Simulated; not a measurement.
# The perfect armchair BP nanoribbon (N = 5, F edges)

Aim: is the armchair BP nanoribbon (N = 5, F edges) a metal or a semiconductor?

Program: an electronic-structure code. Level of theory: DFT PBE, plane waves, PAW; relaxation of a wire's period, in the first sound run; inputs show where later runs differ. Results are calculated unless marked as measured.

**1. The starting structure**

The cell holds 14 atoms: 5 B, 5 P and 4 F. Cell: a = 16.284 Å, b = 7.000 Å, c = 5.580 Å, α = 90.0°, β = 90.0°, γ = 90.0°. Vacuum lies along a and b. The structure's axis is c.

**2. Relaxing the period**

Band widths follow the bond lengths, so the wire is relaxed first. The atoms and the third cell vector are free; the box across stays fixed as vacuum. A Fermi-Dirac smearing is set since the result may be a metal. The pressure printed is a third of the stress's trace over the whole box, vacuum included; only the stress along the axis is relaxed.

input.yaml

```yaml
crystal:
  lattice:
    - [16.284, 0.0, 0.0]
    - [0.0, 7.0, 0.0]
    - [0.0, 0.0, 5.58]
  atoms:
    - { symbol: B, position: [0.302154364, 0.5, 0.0] }
    - { symbol: B, position: [0.499993623, 0.5, 0.0] }
    - { symbol: B, position: [0.697832883, 0.5, 0.0] }
    - { symbol: P, position: [0.302154364, 0.5, 0.333333333] }
    - { symbol: P, position: [0.499993623, 0.5, 0.333333333] }
    - { symbol: P, position: [0.697832883, 0.5, 0.333333333] }
    - { symbol: F, position: [0.214934905, 0.5, 0.480286738] }
    - { symbol: F, position: [0.785052341, 0.5, 0.480286738] }
    - { symbol: B, position: [0.401073994, 0.5, 0.5] }
    - { symbol: B, position: [0.598913253, 0.5, 0.5] }
    - { symbol: P, position: [0.401073994, 0.5, 0.833333333] }
    - { symbol: P, position: [0.598913253, 0.5, 0.833333333] }
    - { symbol: F, position: [0.227166903, 0.5, 0.873655914] }
    - { symbol: F, position: [0.772820344, 0.5, 0.873655914] }
kpoints:
  mp_grid: { grid: [1, 1, 15] }
scf:
  occupations: { method: fermi_dirac, width: 0.05 }
hamiltonian:
  xc: pbe
relax:
  cell: { fix: [a, b, alpha, beta, gamma] }
  max_steps: 60
```

Started as:

```sh
> dft run input.yaml --threads 4 --pin off --max-ram 16384MiB --backend cpu --events-out ev --progress --plain --runs-dir out
```

Numbers of over 12 decimals in the logs are rounded to 6 here.

Log:

```text
Engine: dft, aarch64-unknown-linux-gnu
Pseudopotentials: kind: paw
Pseudopotential: B, paw, valence charge 3, recommended cutoff 420 eV (normal), B.paw
Pseudopotential: P, paw, valence charge 5, recommended cutoff 420 eV (normal), P.paw
Pseudopotential: F, paw, valence charge 7, recommended cutoff 420 eV (normal), F.paw
Functional definition: PBE
  parameter kappa = 0.804
  parameter beta = 0.066725
  exchange = pbe_x(kappa = kappa, mu = beta*pi^2/3)
  correlation = pbe_c(beta = beta)
Crystal: 14 atoms, lattice volume = 636.053 Å³
Basis set: ecut = 420 eV, 12391 PW (Γ), exchange–correlation on 240×96×80 points (8 copies of the dense FFT grid, shifted against one another)
Bands: 48, of which v1, the nominal top of the filled ones, is band 34 counted from 1 (33 counted from 0)
Symmetry: 4 space group operations
Space group: Pmm2 (ITA 25), of the structure as read, at distance tolerance 8.6e-5 Å
k-points: 8 of 15 (time reversal used)
Non-local potential: B, projectors of the file, l = 0: 2, l = 1: 2, l = 2: 1
Non-local potential: P, projectors of the file, l = 0: 2, l = 1: 2, l = 2: 2
Non-local potential: F, projectors of the file, l = 0: 2, l = 1: 2, l = 2: 1
PAW form: soft (Blöchl's): semilocal exchange-correlation on the pseudo side does not see the compensation charge
PAW one-centre angular grid: B, 110 points (default); XC on 64 Gauss nodes
PAW one-centre angular grid: P, 110 points (default); XC on 64 Gauss nodes
PAW one-centre angular grid: F, 110 points (default); XC on 64 Gauss nodes
Initial density: superposition of atomic densities (neutral atoms: chi_scale 0, normalization atom), corrected by the library's trained network
Initial wavefunctions: pseudopotential atomic-orbital guess
Functional: x = pbe(κ = 0.804, μ = 0.219515), c = pbe(β = 0.066725)
SCF iter   1: F=—  HF=-7790.543101 eV  |F-HF|=—  |Δ(HF+E_count)|=         —  Δρ=3.60e-3  dr2=9.22e-2  ethr=1.77e-3  ⟨swp⟩=9.2  Hψ=2189  notcnv=0  defer=11
preconditioner: auto → Resta (q_TF=auto, 1.880 Å⁻¹)  ε∞=2.3  [insulator: Δε(μ)=1.151 eV  Ē_g=9.884 eV  σ=0.050 eV  W_gap=1.00  n_scr=74 (ndim 8)  ℏωp=11.4 eV  f_vac=0.604  D(μ)=0.00/eV (n_scr^D=0)  ε∞_Penn≈2.3  vacuum switching on, ρ_ref=7.1e-3 e/Å³]
SCF iter   2: F=—  HF=-7790.535038 eV  |F-HF|=—  |Δ(HF+E_count)|=   8.06e-3  Δρ=2.03e-3  dr2=1.99e-2  ethr=1.36e-4  ⟨swp⟩=3.5  Hψ=782  notcnv=0  defer=39
SCF iter   3: F=—  HF=-7790.533961 eV  |F-HF|=—  |Δ(HF+E_count)|=   1.08e-3  Δρ=8.59e-4  dr2=4.24e-3  ethr=2.93e-5  ⟨swp⟩=2.0  Hψ=599  notcnv=0  defer=39
SCF iter   4: F=—  HF=-7790.534804 eV  |F-HF|=—  |Δ(HF+E_count)|=   8.44e-4  Δρ=4.25e-4  dr2=1.05e-3  ethr=6.24e-6  ⟨swp⟩=2.6  Hψ=627  notcnv=0  defer=39
SCF iter   5: F=—  HF=-7790.535215 eV  |F-HF|=—  |Δ(HF+E_count)|=   4.11e-4  Δρ=9.66e-5  dr2=6.24e-5  ethr=1.55e-6  ⟨swp⟩=2.5  Hψ=609  notcnv=0  defer=39
SCF iter   6: F=—  HF=-7790.534937 eV  |F-HF|=—  |Δ(HF+E_count)|=   2.78e-4  Δρ=3.34e-5  dr2=5.49e-6  ethr=9.17e-8  ⟨swp⟩=2.0  Hψ=640  notcnv=0  defer=39
SCF iter   7: F=—  HF=-7790.534939 eV  |F-HF|=—  |Δ(HF+E_count)|=   2.23e-6  Δρ=9.26e-6  dr2=4.06e-7  ethr=8.07e-9  ⟨swp⟩=2.0  Hψ=599  notcnv=0  defer=39
SCF iter   8: F=-7790.534940 eV  HF=-7790.534940 eV  |F-HF|=3.98e-8  |Δ(HF+E_count)|=   3.60e-7  Δρ=3.02e-6  dr2=5.81e-8  ethr=1.47e-10  ⟨swp⟩=6.0  Hψ=1493  notcnv=0
SCF 1 converged in 8 iterations: F = -7790.534940 eV  dr2 = 5.81e-8
  greatest PAW one-centre occupation: 0.935 electrons in one spin orbital (limit 2), on the F atom at site 7 (counted from 0), in its partial waves of l = 0
relax step   1: F+E_penalty+E_count = -7790.53493989 eV  Δ(F+E_penalty+E_count) = +0.000e0 eV  max|allowed force component| = 2.599e0 eV/Å  Δτ_max = 0.0000 Å  P = -0.711 GPa  Ω = 636.053 Å³  fix = [a, b, alpha, beta, gamma]  reactions: a -2.965, b +0.246 GPa  (8 SCF iters, dr2 threshold 1.00e-7 eV, accepted)
Crystal: 14 atoms, lattice volume = 647.890 Å³
Basis set: ecut = 420 eV, 12663 PW (Γ), exchange–correlation on 240×96×80 points (8 copies of the dense FFT grid, shifted against one another)
Initial density: handed on by an earlier stage of this run
Initial wavefunctions: those handed on with the density
iter 1 solved again at ethr=5.95e-4 eV; its pass at ethr=3.10e-3 eV (dr2=4.04e-1 eV) is discarded
SCF iter   1: F=—  HF=-7791.276639 eV  |F-HF|=—  |Δ(HF+E_count)|=         —  Δρ=1.61e-2  dr2=4.08e-1  ethr=5.95e-4  ⟨swp⟩=3.8  Hψ=2114  notcnv=0
preconditioner: auto → Resta (q_TF=auto, 1.874 Å⁻¹)  ε∞=2.3  [insulator: Δε(μ)=1.056 eV  Ē_g=10.095 eV  σ=0.050 eV  W_gap=1.00  n_scr=74 (ndim 8)  ℏωp=11.3 eV  f_vac=0.610  D(μ)=0.00/eV (n_scr^D=0)  ε∞_Penn≈2.3  vacuum switching on, ρ_ref=7.4e-3 e/Å³]
SCF iter   2: F=—  HF=-7791.226112 eV  |F-HF|=—  |Δ(HF+E_count)|=   5.05e-2  Δρ=7.58e-3  dr2=9.24e-2  ethr=5.95e-4  ⟨swp⟩=3.0  Hψ=810  notcnv=0
SCF iter   3: F=—  HF=-7791.229658 eV  |F-HF|=—  |Δ(HF+E_count)|=   3.55e-3  Δρ=3.07e-3  dr2=2.67e-2  ethr=1.36e-4  ⟨swp⟩=3.0  Hψ=786  notcnv=0  defer=56
SCF iter   4: F=—  HF=-7791.227142 eV  |F-HF|=—  |Δ(HF+E_count)|=   2.52e-3  Δρ=5.69e-4  dr2=1.52e-3  ethr=3.93e-5  ⟨swp⟩=2.4  Hψ=646  notcnv=0  defer=56
SCF iter   5: F=—  HF=-7791.227120 eV  |F-HF|=—  |Δ(HF+E_count)|=   2.17e-5  Δρ=1.90e-4  dr2=2.28e-4  ethr=2.24e-6  ⟨swp⟩=2.6  Hψ=559  notcnv=0  defer=53
SCF iter   6: F=—  HF=-7791.227063 eV  |F-HF|=—  |Δ(HF+E_count)|=   5.78e-5  Δρ=5.46e-5  dr2=1.35e-5  ethr=3.35e-7  ⟨swp⟩=2.0  Hψ=574  notcnv=0  defer=47
SCF iter   7: F=-7791.227065 eV  HF=-7791.227064 eV  |F-HF|=9.54e-7  |Δ(HF+E_count)|=   1.74e-6  Δρ=2.13e-5  dr2=1.29e-6  ethr=2.06e-9  ⟨swp⟩=3.8  Hψ=1687  notcnv=0
SCF 2 converged in 7 iterations: F = -7791.227065 eV  dr2 = 1.29e-6
  greatest PAW one-centre occupation: 0.934 electrons in one spin orbital (limit 2), on the F atom at site 7 (counted from 0), in its partial waves of l = 0
relax step   2: F+E_penalty+E_count = -7791.22706522 eV  Δ(F+E_penalty+E_count) = -6.921e-1 eV  max|allowed force component| = 1.375e0 eV/Å  Δτ_max = 0.1640 Å  P = -0.468 GPa  Ω = 647.890 Å³  energy of the carried Pulay correction = -7.146e-3 eV  fix = [a, b, alpha, beta, gamma]  reactions: a -1.258, b +0.225 GPa  (7 SCF iters, dr2 threshold 1.40e-6 eV, accepted)
Crystal: 14 atoms, lattice volume = 648.529 Å³
Basis set: ecut = 420 eV, 12679 PW (Γ), exchange–correlation on 240×96×80 points (8 copies of the dense FFT grid, shifted against one another)
iter 1 solved again at ethr=9.31e-5 eV; its pass at ethr=3.10e-3 eV (dr2=6.33e-2 eV) is discarded
[...]
relax step   3: F+E_penalty+E_count = -7791.35550006 eV  Δ(F+E_penalty+E_count) = -1.284e-1 eV  max|allowed force component| = 4.293e-1 eV/Å  Δτ_max = 0.0537 Å  P = +0.030 GPa  Ω = 648.529 Å³  energy of the carried Pulay correction = -7.528e-3 eV  fix = [a, b, alpha, beta, gamma]  reactions: a -0.145, b +0.225 GPa  (6 SCF iters, dr2 threshold 1.40e-6 eV, accepted)
[...]
relax step   4: F+E_penalty+E_count = -7791.36972405 eV  Δ(F+E_penalty+E_count) = -1.422e-2 eV  max|allowed force component| = 7.751e-2 eV/Å  Δτ_max = 0.0469 Å  P = +0.005 GPa  Ω = 649.343 Å³  energy of the carried Pulay correction = -8.014e-3 eV  fix = [a, b, alpha, beta, gamma]  reactions: a -0.190, b +0.224 GPa  (6 SCF iters, dr2 threshold 1.40e-6 eV, accepted)
[...]
relax step   5: F+E_penalty+E_count = -7791.37116488 eV  Δ(F+E_penalty+E_count) = -1.441e-3 eV  max|allowed force component| = 2.150e-2 eV/Å  Δτ_max = 0.0168 Å  P = +0.076 GPa  Ω = 649.761 Å³  energy of the carried Pulay correction = -8.264e-3 eV  fix = [a, b, alpha, beta, gamma]  reactions: a +0.019, b +0.223 GPa  (6 SCF iters, dr2 threshold 3.75e-7 eV, accepted)
[...]
relax step   6: F+E_penalty+E_count = -7791.37139021 eV  Δ(F+E_penalty+E_count) = -2.253e-4 eV  max|allowed force component| = 2.232e-3 eV/Å  Δτ_max = 0.0023 Å  P = +0.074 GPa  Ω = 649.534 Å³  energy of the carried Pulay correction = -8.128e-3 eV  fix = [a, b, alpha, beta, gamma]  reactions: a -0.001, b +0.223 GPa  (6 SCF iters, dr2 threshold 2.89e-8 eV, accepted)
[...]
relax step   7: F+E_penalty+E_count = -7791.38269467 eV  Δ(F+E_penalty+E_count) = -1.130e-2 eV  max|allowed force component| = 2.594e-3 eV/Å  Δτ_max = 0.0000 Å  P = +0.105 GPa  Ω = 649.534 Å³  fix = [a, b, alpha, beta, gamma]  reactions: a +0.001, b +0.246 GPa  stress off target by 6.71e-2 GPa on what of the cell is left free  SCF on the basis re-selected at this cell (its energy is not comparable with the rows above)  (7 SCF iters)
[...]
relax step   8: F+E_penalty+E_count = -7791.38249360 eV  Δ(F+E_penalty+E_count) = +2.011e-4 eV  max|allowed force component| = 3.774e-3 eV/Å  Δτ_max = 0.0015 Å  P = +0.085 GPa  Ω = 650.011 Å³  energy of the carried Pulay correction = -3.042e-4 eV  fix = [a, b, alpha, beta, gamma]  reactions: a +0.003, b +0.246 GPa  (6 SCF iters, dr2 threshold 1.12e-8 eV, accepted)
iter 1 solved again at ethr=4.54e-7 eV; its pass at ethr=3.10e-3 eV (dr2=3.09e-4 eV) is discarded
SCF iter   1: F=—  HF=-7791.382909 eV  |F-HF|=—  |Δ(HF+E_count)|=         —  Δρ=7.27e-6  dr2=2.71e-8  ethr=4.54e-7  ⟨swp⟩=4.5  Hψ=3417  notcnv=0
eigensolver tolerance schedule: the retry pair's looser diagonalisation over-reported the residual by 11388.66 of it (diagonalisation noise at an unbounded share of the residual, at the tolerance the schedule requests for it); recorded, not acted on — ethr = c·dr2/N_el stays at c = 1.0e-1
preconditioner: auto → Resta (q_TF=auto, 1.873 Å⁻¹)  ε∞=2.2  [insulator: Δε(μ)=1.078 eV  Ē_g=10.201 eV  σ=0.050 eV  W_gap=1.00  n_scr=74 (ndim 8)  ℏωp=11.3 eV  f_vac=0.609  D(μ)=0.00/eV (n_scr^D=0)  ε∞_Penn≈2.2  vacuum switching on, ρ_ref=7.5e-3 e/Å³]
SCF iter   2: F=—  HF=-7791.382705 eV  |F-HF|=—  |Δ(HF+E_count)|=   2.03e-4  Δρ=3.78e-6  dr2=1.55e-8  ethr=3.99e-11  ⟨swp⟩=5.0  Hψ=1136  notcnv=0
SCF iter   3: F=—  HF=-7791.382719 eV  |F-HF|=—  |Δ(HF+E_count)|=   1.39e-5  Δρ=2.27e-6  dr2=2.15e-9  ethr=2.28e-11  ⟨swp⟩=2.0  Hψ=604  notcnv=0
SCF iter   4: F=—  HF=-7791.382731 eV  |F-HF|=—  |Δ(HF+E_count)|=   1.13e-5  Δρ=7.09e-7  dr2=3.53e-10  ethr=3.17e-12  ⟨swp⟩=2.5  Hψ=660  notcnv=0
SCF iter   5: F=-7791.382732 eV  HF=-7791.382732 eV  |F-HF|=1.46e-8  |Δ(HF+E_count)|=   1.55e-6  Δρ=7.99e-8  dr2=6.29e-11  ethr=1.00e-12  ⟨swp⟩=6.0  Hψ=1565  notcnv=0
SCF 9 converged in 5 iterations: F = -7791.382732 eV  dr2 = 6.29e-11
relax step   9: F+E_penalty+E_count = -7791.38273223 eV  Δ(F+E_penalty+E_count) = -2.386e-4 eV  max|allowed force component| = 3.771e-3 eV/Å  Δτ_max = 0.0000 Å  P = +0.085 GPa  Ω = 650.011 Å³  fix = [a, b, alpha, beta, gamma]  reactions: a +0.003, b +0.246 GPa  stress off target by 7.37e-3 GPa on what of the cell is left free  SCF on the basis re-selected at this cell (its energy is not comparable with the rows above)  (5 SCF iters)
basis re-selected at this cell: Δ(F+E_penalty+E_count) = -2.386e-4 eV, ΔP = +0.000 GPa vs the last step (what re-selecting the basis moved, of the pressure what is left beyond the Pulay correction that the steps carried, after the strain that the cell walked since its last selection, with what the two solves' SCF thresholds leave and, on support functions, any second-order correction that the steps lacked; it is no m [...]
SCF converged after 5 iterations
Free energy (F): -7791.382732 eV
Harris-Foulkes:  -7791.382732 eV  (|F-HF|=1.46e-8)
Internal energy: -7791.382727 eV  (E = F + TS)
E sigma→0 (E₀):  -7791.382730 eV
Entropy (-TS):   -0.000005 eV (-0.000 meV/atom)
Fermi energy:    -1.512474 eV
--- Per-component energies (eV) ---
  E_band       = -733.807463
  E_kinetic    = 1417.285427
  E_local      = -9431.662858  (includes V_loc(G=0)·N_el)
  E_nonlocal   = 520.933664
  E_hartree    = 3984.598339
  E_xc         = -780.771073
  E_vxc        = -894.130746  (∫ρ·V_xc dr)
  E_paw        = -4042.031684  (= ΣΔE_a)
  E_vpaw       = -315.437884  (= ΣTr[D̂ρ^β])
  E_aug_tail   = 0.008242  (compensation charges beyond the density's cutoff)
  E_ewald      = 540.257216
  E_smearing   = -0.000005  (= −TS)
  E_closure    = 0.000000  (closes the sum)
  Σ components = -7791.382732   (vs F -7791.382732, Δ=0.00e0)
--- Forces (eV/Å), atoms counted from 1 ---
  atom   1  B      0.00048863    -0.00000000    -0.00109215
  atom   2  B      0.00000000     0.00000000    -0.00251494
  atom   3  B     -0.00048863    -0.00000000    -0.00109215
  atom   4  P     -0.00080204     0.00000000     0.00103028
  atom   5  P     -0.00000000     0.00000000     0.00131165
  atom   6  P      0.00080204     0.00000000     0.00103028
  atom   7  F      0.00014417     0.00000000    -0.00017642
  atom   8  F     -0.00014417     0.00000000    -0.00017642
  atom   9  B     -0.00119162     0.00000000    -0.00271205
  atom  10  B      0.00119162     0.00000000    -0.00271205
  atom  11  P     -0.00107369     0.00000000     0.00377240
  atom  12  P      0.00107369     0.00000000     0.00377240
  atom  13  F     -0.00053744    -0.00000000    -0.00021072
  atom  14  F      0.00053744    -0.00000000    -0.00021072
  max |Σ_I F_I| component: 1.94e-5 eV/Å
--- Stress (GPa, compression-positive) ---
        0.003005      -0.000000      -0.000000
       -0.000000       0.245929       0.000000
       -0.000000       0.000000       0.007369
  P = ⅓ Tr σ = 0.0854 GPa (0.854 kbar)
--- Relaxed structure (7 steps of the walk, 7 accepted, 2 SCFs on fresh bases) ---
  F+E_penalty+E_count = -7791.38273223 eV   max|allowed force component| = 3.771e-3 eV/Å   (the final SCF, on the basis selected at the relaxed cell)
  cell:  # Å, volume = 650.0112 Å³
    - [16.284, 0.0, 0.0]
    - [0.0, 7.0, 0.0]
    - [0.0, 0.0, 5.702452]
  atoms:
    - { symbol: B, position: [0.302911, 0.500000, 0.00155821] }
    - { symbol: B, position: [0.5, 0.500000, 0.00503516] }
    - { symbol: B, position: [0.697089, 0.500000, 0.00155821] }
    - { symbol: P, position: [0.311480, 0.500000, 0.324212] }
    - { symbol: P, position: [0.5, 0.500000, 0.332877] }
    - { symbol: P, position: [0.688520, 0.500000, 0.324212] }
    - { symbol: F, position: [0.223302, 0.500000, 0.444985] }
    - { symbol: F, position: [0.776698, 0.500000, 0.444985] }
    - { symbol: B, position: [0.402735, 0.500000, 0.507559] }
    - { symbol: B, position: [0.597265, 0.500000, 0.507559] }
    - { symbol: P, position: [0.402287, 0.500000, 0.836128] }
    - { symbol: P, position: [0.597713, 0.500000, 0.836128] }
    - { symbol: F, position: [0.228298, 0.500000, 0.903878] }
    - { symbol: F, position: [0.771702, 0.500000, 0.903878] }
```

Wall time 47 s (4 threads of Arm Neoverse V2, shared host); peak memory 1 GiB; 2.9 min of CPU time.

The steps of the relaxation:

| step | energy less that of the first step (eV) | largest force component (eV/Å) | pressure (GPa) | volume (Å³) |
| --- | --- | --- | --- | --- |
| 1 | 0.0000 | 2.5995 | -0.71 | 636.05 |
| 2 | -0.6921 | 1.3745 | -0.47 | 647.89 |
| 3 | -0.8206 | 0.4293 | 0.03 | 648.53 |
| 4 | -0.8348 | 0.0775 | 0.01 | 649.34 |
| 5 | -0.8362 | 0.0215 | 0.08 | 649.76 |
| 6 | -0.8365 | 0.0022 | 0.07 | 649.53 |
| 7* | -0.8478 | 0.0026 | 0.10 | 649.53 |
| 8 | -0.8476 | 0.0038 | 0.09 | 650.01 |
| 9* | -0.8478 | 0.0038 | 0.09 | 650.01 |

Relaxation steps marked * repeat the geometry before them on a plane-wave basis chosen anew for their cell, so energy and pressure can jump there.

Forces are held to the 4 operations that the run works with; a distortion that breaks them can't arise in this run.

| cell as run | before | after | change |
| --- | --- | --- | --- |
| c (Å) | 5.580 | 5.702 | +2.2 % |

The atoms that moved most (Å, along periodic axes as changes of fractional coordinates times the final cell, across vacuum about the mean position):

| atom | dx | dy | dz | length |
| --- | --- | --- | --- | --- |
| F7 | 0.136 | 0.000 | -0.201 | 0.243 |
| F8 | -0.136 | 0.000 | -0.201 | 0.243 |
| F14 | -0.018 | 0.000 | 0.172 | 0.173 |
| F13 | 0.018 | 0.000 | 0.172 | 0.173 |
| P6 | -0.152 | 0.000 | -0.052 | 0.160 |
| P4 | 0.152 | 0.000 | -0.052 | 0.160 |
| B10 | -0.027 | 0.000 | 0.043 | 0.051 |
| B9 | 0.027 | 0.000 | 0.043 | 0.051 |

Numbers from this step:

| Property | Result |
| --- | --- |
| cell length along the wire | 5.702 Å |

The cell's length comes to 5.702 Å with spin left out.

[end of part 1 of 4]

[Logs are printed without paths, hosts, clocks, repeated set-up lines and the standing remarks that a program may print on its own settings, such as how far it seeks lower states.]

[Hosts, paths, dates, database ids (printed as entryN), source tags and the programs' standing remarks are cut or masked in the printed files.]
